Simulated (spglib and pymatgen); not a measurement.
Space group P4/mbm (No. 127); a = 7.741 Å, b = 7.741 Å, c = 6.542 Å, α = 90.00°, β = 90.00°, γ = 90.00°

```
atom  site  symmetry       x       y       z
----  ----  --------  ------  ------  ------
Cs      2a     4/m..  0.0000  0.0000  0.0000
Rb      4h      m.2m  0.1781  0.3219  0.5000
Pd      2d      m.mm  0.0000  0.5000  0.0000
F       8k       ..m  0.3714  0.1286  0.2159
F       2b     4/m..  0.5000  0.5000  0.5000
```

Task: Treat the ions as point charges Cs +1, Rb +1, Pd +2, F -1: what are the Madelung potentials and the lattice sum per formula unit?

Result: Ewald energy -56.90 eV per CsRb2PdF5 (-5490 kJ/mol). Potentials: Cs (2a) -7.37 V, Rb (4h) -9.70 V, Pd (2d) -19.09 V, F (8k) 10.43 V, F (2b) 7.12 V (zero of potential: the cell average). This is the point-charge term alone, without repulsion, polarisation or covalency.

Coordinates from mp-8202 of the Materials Project (computed, not measured). (spglib and pymatgen; tolerance 0.01 Å.)
